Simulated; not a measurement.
# Al2SeTe bilayer (AB) in a perpendicular field, part 2 of 3

Wanted: the out-of-plane response of the Al2SeTe bilayer (AB). A positive field points along +c.

Plane-wave DFT, PBE-D3(BJ), built-in PAW.

So far. Step 2 (Relaxation): The lattice constant a goes from 3.947 to 3.901 Å.

## 3. Single point, field 0, start network

A sawtooth potential applies the field, turning back in the middle of the vacuum. With the dipole correction the typed value is the field outside the slab. The induced dipole is small, so the SCF threshold is tight.

The cell differs from the one that the last finished run ended in (c 55.771 → 31.340 Å).

File input.yaml:

```yaml
crystal:
  lattice:
    - [3.9010329971, 0.0, 0.0]
    - [-1.9505164986, 3.3783936765, 0.0]
    - [0.0, 0.0, 31.3395486072]
  atoms:
    - { symbol: Te, position: [0.3333333333, 0.6666666667, 0.2871770782] }
    - { symbol: Al, position: [0.0, 0.0, 0.3308013985] }
    - { symbol: Al, position: [0.0, 0.0, 0.412280514] }
    - { symbol: Se, position: [0.3333333333, 0.6666666667, 0.4471659584] }
    - { symbol: Te, position: [0.6666666667, 0.3333333333, 0.5527921941] }
    - { symbol: Al, position: [0.3333333333, 0.6666666667, 0.5963888159] }
    - { symbol: Al, position: [0.3333333333, 0.6666666667, 0.6778913731] }
    - { symbol: Se, position: [0.6666666667, 0.3333333333, 0.7128229218] }
kpoints:
  mp_grid: { grid: [12, 12, 1] }
  band_path:
    path: [[0, 0, 0], [0.5, 0, 0], [0.33333333, 0.33333333, 0], [0, 0, 0]]
    npoints: 16
hamiltonian:
  xc: pbe
  dispersion: d3bj
scf:
  occupations: { method: fermi_dirac, width: 0.02585 }
  convergence: { dr2_threshold: 1.0e-10 }
efield:
  axis: 3
  dipole_correction: true
  ramp_position: 0.97
  ramp_width: 0.06
  amplitude: 0
output:
  dos: { projected: true, e_range: [-6, 5] }
  bader: true
  write_potential: true
  write_density: true
  volumetric_format: npy
  elf: true
```

Started as:

```bash
$ dft run input.yaml --threads 4 --pin off --max-ram 6144MiB --backend cpu --events-out ev --progress --plain --runs-dir out
```

Numbers of over 12 decimals in the logs are rounded to 6 here.

The program printed:

```text
[...]
Crystal: 8 atoms, lattice volume = 413.031 Å³
Basis set: ecut = 420 eV, 8181 PW (Γ)
Bands: 46, of which v1, the nominal top of the filled ones, is band 38 counted from 1 (37 counted from 0)
Symmetry: 6 space group operations
[...]
k-points: 19 of 144 (time reversal used)
[...]
SCF iter   1: F=—  HF=-27054.262943 eV  |F-HF|=—  |Δ(HF+E_count)|=         —  Δρ=1.58e-3  dr2=7.66e-2  ethr=1.77e-3  p=-0.082 e·Å  D=-3.58e-2 V/Å  ΔV_dip=1.12 eV  dr2_dipole=5.58e-2  V_vac-E_F(+/−)=5.13/4.01 eV  ⟨swp⟩=9.7  Hψ=4131  notcnv=0  defer=4
efield: sawtooth ramp at fractional position 0.9700 (set: `efield.ramp_position`, or a place that a band, a saddle search or an elastic batch's reference lends), width 0.0600; the density the first Hamiltonian is built on has a dipole p = -0.082 e·Å; the dipole correction subtracts the counter field D = -3.58e-2 V/Å, which shifts the + side's vacuum level by +1.12 eV against the − side's; the planar-averaged density in the ramp window peaks in size at 5.7e-6 e/Å³
[...]
SCF iter   2: F=—  HF=-27054.255969 eV  |F-HF|=—  |Δ(HF+E_count)|=   6.97e-3  Δρ=1.15e-3  dr2=3.37e-2  ethr=1.01e-4  p=0.013 e·Å  D=5.57e-3 V/Å  ΔV_dip=-0.17 eV  dr2_dipole=2.21e-2  V_vac-E_F(+/−)=4.43/4.61 eV  ⟨swp⟩=3.9  Hψ=1437  notcnv=0  defer=58
[...]
SCF iter  12: F=-27054.250508 eV  HF=-27054.250508 eV  |F-HF|=3.64e-12  |Δ(HF+E_count)|=  5.46e-11  Δρ=3.36e-8  dr2=1.02e-11  ethr=1.00e-12  p=-0.021 e·Å  D=-9.15e-3 V/Å  ΔV_dip=0.29 eV  dr2_dipole=3.50e-12  V_vac-E_F(+/−)=4.69/4.40 eV  ⟨swp⟩=12.1  Hψ=2521  notcnv=0
SCF 1 converged in 12 iterations: F = -27054.250508 eV  dr2 = 1.02e-11
[...]
NSCF: frozen V_eff on 49 k-points
efield: sawtooth ramp at fractional position 0.9700 (kept from the solve that this one continues, or follows in the run), width 0.0600; the density the first Hamiltonian is built on has a dipole p = -0.021 e·Å; the dipole correction subtracts the counter field D = -9.15e-3 V/Å, which shifts the + side's vacuum level by +0.29 eV against the − side's; the planar-averaged density in the ramp window peaks in size at 5.5e-6 e/Å³
WARN: The output density's exchange-correlation potential varies sharply where the density is thin. Do not read a vacuum level from v_tot or v_xc, or from such a field of the output density. On a cell that repeats whose density bears no net charge and no dipole along the vacuum's axis use v_es (v_loc + v_h of the components); under efield.dipole_correction with no amplitude use v_es + v_field, which holds any externa [...]
SCF converged after 12 iterations
Free energy (F): -27054.250508 eV
[...]
Internal energy: -27054.250508 eV  (E = F + TS)
E sigma→0 (E₀):  -27054.250508 eV
Fermi energy:    1.324463 eV
Dipole field:    D = -0.009151 V/Å  (p = -0.020887 e·Å, saw-weighted, corrected)
Work function:   Φ+ = 4.6874 eV   Φ− = 4.4006 eV
Levels:          The Fermi level and band energies are counted from a zero that moves with the ramp; work functions are not
[...]
--- Band table (eV; the first three rows and the last of 19) ---
  k-point 0: bands = [... 34 lower, 0.5517, 0.5541, 0.6474, 0.6474, 2.4309, 2.7588, 4.1254, 4.3311, ... 4 higher]
  k-point 1: bands = [... 34 lower, 0.1817, 0.4146, 0.5115, 0.6015, 2.8401, 3.1153, 4.2255, 4.3655, ... 4 higher]
  k-point 2: bands = [... 34 lower, 0.0717, 0.0892, 0.1885, 0.5575, 3.2370, 3.4436, 3.7859, 4.0105, ... 4 higher]
  k-point 18: bands = [... 34 lower, -1.0666, -0.9675, -0.9175, -0.7550, 2.1928, 2.2834, 3.8656, 3.9024, ... 4 higher]
--- Bader charges: 8 sites ---
  site symbol  charge [e]  shift [e] shared [e]
     0     Te     -1.2872     0.0010    -1.2872
     1     Al      1.5741     0.0111     1.4467
     2     Al      1.3748     0.0056     1.2441
     3     Se     -1.4076     0.0006    -1.4108
     4     Te     -1.2785     0.0010    -1.2785
     5     Al      1.5710     0.0111     1.4420
     6     Al      1.3797     0.0050     1.2499
     7     Se     -1.4030     0.0006    -1.4062
  maxima off the nuclei: 2, with 0.5233 electrons
  on the straight line to a nucleus their density falls by 6.4e-4 to 7.4e-4 of itself; PAW files or a low cutoff
  can make one that falls by little (a run on other files and one at a higher cutoff tell): if they did, read the shared
  charge, to which what the maxima have on the atom's side is counted
  estimated error of the sums over rays = 4.8e-4 e
```

Run time: 39 s. Hardware: 4 threads of Intel Xeon Platinum 8375C at 2.90GHz (Ice Lake), shared host; peak memory 1.2 GiB; 2.6 min of CPU time.

In the SCF lines HF is the Harris–Foulkes energy and dr2 the Hartree energy of the density residual, in eV; the loop may stop once dr2 is under the threshold and the program's other checks hold. Hψ counts applications of the Hamiltonian.

Numbers from this step:

```
gap on the k-mesh                  : 1.351 eV
dipole along the normal            : -0.02089 e·Å
gap along the path                 : 1.351 eV
smallest direct gap along the path : 1.783 eV
step between the vacuum levels     : 0.2868 eV
ionisation energy, upper face      : 5.365 eV
electron affinity, upper face      : 4.013 eV
ionisation energy, lower face      : 5.078 eV
gap, the smaller of path and mesh  : 1.351 eV
```

Running mean over a fixed 2.8 Å (it still follows the layers) of the planar mean; the ramp of the sawtooth is left out. The electron's electrostatic potential energy less the Fermi level by z:

```tsv
z (Å)	electron's electrostatic potential energy less the Fermi level (eV)
3.5	4.40
4.0	4.40
4.5	4.40
5.0	4.40
5.5	4.38
6.0	4.32
6.5	4.09
7.0	3.24
7.5	2.20
8.0	1.25
8.5	-0.492
9.0	-1.98
9.5	-2.82
10.0	-2.55
10.5	-2.16
11.0	-1.62
11.5	-1.18
12.0	-1.51
12.5	-2.31
13.0	-3.24
13.5	-3.71
14.0	-2.88
14.5	-1.50
15.0	0.0906
15.5	0.773
16.0	1.21
16.5	0.624
17.0	-1.01
17.5	-2.27
18.0	-2.74
18.5	-2.27
19.0	-1.90
19.5	-1.27
20.0	-1.07
20.5	-1.64
21.0	-2.48
21.5	-3.37
22.0	-3.37
22.5	-2.24
23.0	-0.574
23.5	1.42
24.0	3.02
24.5	4.16
25.0	4.57
25.5	4.66
26.0	4.68
26.5	4.69
27.0	4.69
27.5	4.69
28.0	4.69
```

The density of states has structure finer than the step of the table below, so its rows give means over 0.25 eV, whole bins alone (the curve runs from -6 to 2.66 eV). Peaks (eV: height): -5.890: 13.6, -4.240: 12.4, -3.900: 10.8, -3.820: 10.1, -2.660: 12.7, -2.280: 13.8, 2.550: 9.56.

The density of states by energy, zero at the Fermi level of the run, which the smearing sets inside the gap; means over each step:

energy (eV), density of states (states/eV a cell) and a bar:
```
    -5.75        4.2 #################
    -5.50        2.0 ########
    -5.25        1.5 ######
    -5.00        1.5 ######
    -4.75        2.0 ########
    -4.50        2.4 ##########
    -4.25        6.0 ########################
    -4.00        5.9 ########################
    -3.75        6.0 ########################
    -3.50        6.2 #########################
    -3.25        7.5 ##############################
    -3.00        5.8 #######################
    -2.75        6.8 ###########################
    -2.50        6.3 #########################
    -2.25        6.9 ############################
    -2.00        5.9 ########################
    -1.75        4.3 #################
    -1.50        3.8 ###############
    -1.25        4.5 ##################
    -1.00        2.2 #########
    -0.75        1.8 #######
    -0.50        0.0 
    -0.25        0.0 
     0.00        0.0 
     0.25        0.0 
     0.50        0.0 
     0.75        0.6 ##
     1.00        2.9 ############
     1.25        4.4 ##################
     1.50        2.8 ###########
     1.75        3.1 #############
     2.00        4.2 #################
     2.25        3.5 ##############
     2.50        6.7 ###########################
```

Projected DOS per atom over height of the atomic layer and energy from the Fermi level. Layers: Te Al Al Se Te Al Al Se from below.

Ten even steps from '_' (0.00 states/eV) to '@' (1.94 states/eV), each cell a mean:
```
::++==::..--::..
..::--....::--..
....::......::..
..::--....::--..
....::..________
________________
________________
________________
________..______
--..__..==......
==::....==::....
++--::..**==::..
##::..::%%::__--
##::..****::..##
++::..**--..::@@
--..::@@--..::%%
==::::**==::--**
--::::##--....--
____..--..__..::
..____....______
....____::..____
==--....====----
```
Columns: height of the atomic layer (Å) from 9 to 22.3 (not evenly spaced); rows upwards: energy from the Fermi level (eV) from -5.96 to 2.59.

Electronic bands along the path, in eV, zero at the Fermi level of the run, which the smearing sets inside the gap:

```tsv
point	band 35	band 36	band 37	band 38	band 39	band 40	band 41	band 42
Γ	-0.77	-0.77	-0.68	-0.68	1.11	1.43	2.80	3.01
halfway	-1.60	-1.50	-1.28	-0.97	1.43	1.64	2.30	2.45
M	-2.19	-2.18	-2.08	-2.00	0.67	0.98	1.56	1.76
halfway	-2.61	-2.33	-2.09	-2.00	1.13	1.27	2.19	2.49
K	-2.39	-2.29	-2.24	-2.08	0.87	0.96	2.54	2.58
halfway	-2.39	-2.29	-1.26	-1.06	1.97	2.13	2.73	2.93
Γ	-0.77	-0.77	-0.68	-0.68	1.11	1.43	2.80	3.01
```

Valence density in the ca plane at fractional y = 0.667, with atoms of Te and Se and Al within 0.2 Å of it. It is the smooth field of the valence electrons, not physical close to the nuclei.

Values in e/Å³, 6 rows by 16 columns, each cell a mean:
```
 0  0  0  0  0  0  0  0  0  0  0  0  0  0  0  0
 0  0  0  0  0  0  0  0  0  0  0  0  0  0  0  0
 0  0  0  0  0  0  0  1  0  0  0  0  1  0  0  0
 0  0  0  0  0  0  1 10  1  0  0  1 15  1  0  0
 0  0  0  0  0  0  1  7  1  0  0  1  9  1  0  0
 0  0  0  0  0  0  0  1  0  0  0  0  1  0  0  0
```
Columns run along c (16.0 Å, from fractional 0.05 to 0.56 of the cell), rows up along a (3.9 Å). Atoms in or near the plane, at fractional coordinates: Te at (0.29, 0.33), Se at (0.45, 0.33).

Electrostatic potential energy in the ca plane at fractional y = 0.667, with atoms of Te and Se and Al within 0.2 Å of it. With pseudopotentials it is smooth inside the atoms' cores, unlike the true potential.

Ten even steps from '0' (-18 eV) to '9' (6 eV), each cell a mean:
```
99999999999999999998887767888776678899999865
99999999999999999999987666788766678999998754
99999999999999999998887767888876778899999865
99999999999999999975456788899887766789999887
99999999999999999730211688999987400158999988
99999999999999998517992379999986013116999998
99999999999999998429994279999985035306999998
99999999999999998616981379999986112117999998
99999999999999999841102688999987510258999988
99999999999999999986557778899887776789999887
```
Columns run along c (16.0 Å, from fractional 0.05 to 0.56 of the cell; values clipped at the 3rd and 97th percentile), rows up along a (3.9 Å). Atoms in or near the plane, at fractional coordinates: Te at (0.29, 0.33), Se at (0.45, 0.33).

ELF in the ca plane at fractional y = 0.667, with atoms of Te and Se and Al within 0.2 Å of it. It is the smooth field of the valence electrons, not physical close to the nuclei.

Ten even steps from '0' (0.00) to '9' (0.87), each cell a mean:
```
00000000000000001123456544566434554310026776
00000000000000000001234434687533321100036776
00000000000000001234566654566434555320015776
00000000000000136777678864332246888874002566
00000000000002478975446763100147888998300235
00000000000013689862014563100157864799610012
00000000000013689851103553100157841599710002
00000000000013589863114663100157865799600013
00000000000001468976556763111247888997200245
00000000000000135777778864333346888763003567
```
Columns run along c (16.0 Å, from fractional 0.05 to 0.56 of the cell), rows up along a (3.9 Å). Atoms in or near the plane, at fractional coordinates: Te at (0.29, 0.33), Se at (0.45, 0.33).

The gap is 1.35 eV, with the valence edge 5.36 eV and the conduction edge 4.01 eV under the upper vacuum level. Spin-orbit coupling, left out in this run, matters for the bands of elements this heavy.

## 4. Atoms held, field 0.03 V/Å

input.yaml: that of step 3 with these lines changed.

```diff
@@ -30,6 +30,4 @@
   ramp_width: 0.06
-  amplitude: 0
+  amplitude: 0.03
 output:
-  dos: { projected: true, e_range: [-6, 5] }
-  bader: true
   write_potential: true
@@ -37,2 +35 @@
   volumetric_format: npy
-  elf: true
```

The program printed:

```text
[...]
Crystal: 8 atoms, lattice volume = 413.031 Å³
Basis set: ecut = 420 eV, 8181 PW (Γ)
Bands: 46, of which v1, the nominal top of the filled ones, is band 38 counted from 1 (37 counted from 0)
Symmetry: 6 space group operations
[...]
k-points: 19 of 144 (time reversal used)
[...]
k-point 0: bands = [... 34 lower, 0.5243, 0.5564, 0.6584, 0.6584, 2.4248, 2.7730, 4.0997, 4.3390, ... 4 higher]
  k-point 1: bands = [... 34 lower, 0.1892, 0.3872, 0.5225, 0.6027, 2.8327, 3.1311, 4.2032, 4.3806, ... 4 higher]
  k-point 2: bands = [... 34 lower, 0.0619, 0.0661, 0.1995, 0.5610, 3.2262, 3.4596, 3.7675, 4.0217, ... 4 higher]
  k-point 18: bands = [... 34 lower, -1.0882, -0.9886, -0.9039, -0.7433, 2.1712, 2.2994, 3.8449, 3.9059, ... 4 higher]
[key lines of the parts left out:]
SCF converged after 14 iterations
Free energy (F): -27054.250345 eV
Fermi energy:    1.322486 eV
Dipole field:    D = 0.004380 V/Å  (p = 0.009999 e·Å, saw-weighted, corrected)
```

Run time: 16 s. Hardware: 4 threads; peak memory 1.1 GiB; 61 s of CPU time.

The dipole is 0.01000 e·Å, 0.0309 e·Å from its value without field, and the gap 1.329 eV.

## 5. Single point, field -0.03 V/Å

input.yaml: that of step 4 with these lines changed.

```diff
@@ -30,3 +30,3 @@
   ramp_width: 0.06
-  amplitude: 0.03
+  amplitude: -0.03
 output:
```

The program printed:

```text
[...]
Crystal: 8 atoms, lattice volume = 413.031 Å³
Basis set: ecut = 420 eV, 8181 PW (Γ)
Bands: 46, of which v1, the nominal top of the filled ones, is band 38 counted from 1 (37 counted from 0)
Symmetry: 6 space group operations
[...]
k-points: 19 of 144 (time reversal used)
[...]
k-point 0: bands = [... 34 lower, 0.5790, 0.5790, 0.6363, 0.6363, 2.4351, 2.7463, 4.1492, 4.3246, ... 4 higher]
  k-point 1: bands = [... 34 lower, 0.1741, 0.4419, 0.5004, 0.6013, 2.8456, 3.1014, 4.2467, 4.3507, ... 4 higher]
  k-point 2: bands = [... 34 lower, 0.0760, 0.1164, 0.1775, 0.5554, 3.2457, 3.4292, 3.8026, 4.0008, ... 4 higher]
  k-point 18: bands = [... 34 lower, -1.0462, -0.9464, -0.9310, -0.7655, 2.2143, 2.2672, 3.8861, 3.8978, ... 4 higher]
[key lines of the parts left out:]
SCF converged after 14 iterations
Free energy (F): -27054.251598 eV
Fermi energy:    1.326651 eV
Dipole field:    D = -0.022686 V/Å  (p = -0.051782 e·Å, saw-weighted, corrected)
```

Wall time 16 s (4 threads); peak memory 1.1 GiB.

The dipole is -0.0518 e·Å, -0.0309 e·Å from its value without field, and the gap 1.372 eV.

## 6. Atoms held, field 0.15 V/Å

input.yaml: that of step 5 with these lines changed.

```diff
@@ -28,5 +28,5 @@
   dipole_correction: true
-  ramp_position: 0.97
-  ramp_width: 0.06
-  amplitude: -0.03
+  ramp_position: 0.9649
+  ramp_width: 0.0645
+  amplitude: 0.15
 output:
```

The program printed:

```text
[...]
Crystal: 8 atoms, lattice volume = 413.031 Å³
Basis set: ecut = 420 eV, 8181 PW (Γ)
Bands: 46, of which v1, the nominal top of the filled ones, is band 38 counted from 1 (37 counted from 0)
Symmetry: 6 space group operations
[...]
k-points: 19 of 144 (time reversal used)
[...]
k-point 0: bands = [... 34 lower, 0.4222, 0.5810, 0.7099, 0.7099, 2.3960, 2.8491, 3.9935, 4.3842, ... 4 higher]
  k-point 1: bands = [... 34 lower, 0.2248, 0.2852, 0.5740, 0.6261, 2.7976, 3.2134, 4.1159, 4.4408, ... 4 higher]
  k-point 2: bands = [... 34 lower, -0.0399, 0.0407, 0.2510, 0.5938, 3.1791, 3.5373, 3.6954, 4.0819, ... 4 higher]
  k-point 18: bands = [... 34 lower, -1.1728, -1.0653, -0.8413, -0.6820, 2.0923, 2.3701, 3.7686, 3.9162, ... 4 higher]
[key lines of the parts left out:]
SCF converged after 13 iterations
Free energy (F): -27054.258962 eV
Fermi energy:    1.321478 eV
Dipole field:    D = 0.058546 V/Å  (p = 0.133633 e·Å, saw-weighted, corrected)
```

Wall time 16 s (4 threads); peak memory 1.1 GiB; 60 s of CPU time.

The dipole is 0.134 e·Å, 0.155 e·Å from its value without field, and the gap 1.232 eV.

## 7. Single point, field 0.25 V/Å

input.yaml: that of step 6 with these lines changed.

```diff
@@ -30,3 +30,3 @@
   ramp_width: 0.0645
-  amplitude: 0.15
+  amplitude: 0.25
 output:
```

The program printed:

```text
[...]
Crystal: 8 atoms, lattice volume = 413.031 Å³
Basis set: ecut = 420 eV, 8181 PW (Γ)
Bands: 46, of which v1, the nominal top of the filled ones, is band 38 counted from 1 (37 counted from 0)
Symmetry: 6 space group operations
[...]
k-points: 19 of 144 (time reversal used)
[...]
k-point 0: bands = [... 34 lower, 0.3347, 0.6077, 0.7495, 0.7495, 2.3603, 2.9182, 3.8886, 4.3745, ... 4 higher]
  k-point 1: bands = [... 34 lower, 0.1978, 0.2505, 0.6136, 0.6543, 2.7574, 3.2862, 4.0298, 4.3139, ... 4 higher]
  k-point 2: bands = [... 34 lower, -0.1272, 0.0073, 0.2906, 0.6295, 3.1305, 3.5739, 3.6554, 4.1329, ... 4 higher]
  k-point 18: bands = [... 34 lower, -1.2489, -1.1317, -0.7907, -0.6294, 2.0238, 2.4252, 3.7017, 3.9074, ... 4 higher]
[key lines of the parts left out:]
SCF converged after 13 iterations
Free energy (F): -27054.277482 eV
Fermi energy:    1.316182 eV
Dipole field:    D = 0.103730 V/Å  (p = 0.236770 e·Å, saw-weighted, corrected)
```

Run time: 16 s. Hardware: 4 threads; peak memory 1.1 GiB; 63 s of CPU time.

The dipole is 0.237 e·Å, 0.258 e·Å from its value without field, and the gap 1.143 eV.

## 8. Atoms held, field -0.25 V/Å

input.yaml: that of step 7 with these lines changed.

```diff
@@ -30,4 +30,6 @@
   ramp_width: 0.0645
-  amplitude: 0.25
+  amplitude: -0.25
 output:
+  dos: { projected: true, e_range: [-6, 5] }
+  bader: true
   write_potential: true
@@ -35 +37,2 @@
   volumetric_format: npy
+  elf: true
```

The program printed:

```text
[...]
Crystal: 8 atoms, lattice volume = 413.031 Å³
Basis set: ecut = 420 eV, 8181 PW (Γ)
Bands: 46, of which v1, the nominal top of the filled ones, is band 38 counted from 1 (37 counted from 0)
Symmetry: 6 space group operations
[...]
k-points: 19 of 144 (time reversal used)
[...]
--- Bader charges: 8 sites ---
  site symbol  charge [e]  shift [e]
     0     Te     -1.2741     0.0010
     1     Al      1.5958     0.0065
     2     Al      1.0905     0.2066
     3     Se     -1.4133     0.0006
     4     Te     -1.2712     0.0010
     5     Al      1.5921     0.0066
     6     Al      1.0943     0.2110
     7     Se     -1.4143     0.0006
  estimated error of the sums over rays = 4.0e-4 e
[key lines of the parts left out:]
SCF converged after 14 iterations
Free energy (F): -27054.287903 eV
Fermi energy:    1.371935 eV
Dipole field:    D = -0.121925 V/Å  (p = -0.278300 e·Å, saw-weighted, corrected)
```

The job ended after 38 s (4 threads; peak memory 1.2 GiB).

The dipole is -0.278 e·Å, -0.257 e·Å from its value without field, and the gap 1.225 eV.

(Continued in part 3 of 3.)

[Logs are printed without paths, hosts, clocks, repeated set-up lines and the standing remarks that a program may print on its own settings, such as how far it seeks lower states.]

[Hosts, paths, dates, database ids (printed as entryN), source tags and the programs' standing remarks are cut or masked in the printed files.]

[Maps of the electrostatic potential energy from the program leave out the sawtooth potential of an applied field or a dipole correction, so their vacuum need not be flat; planar profiles and work functions include it.]
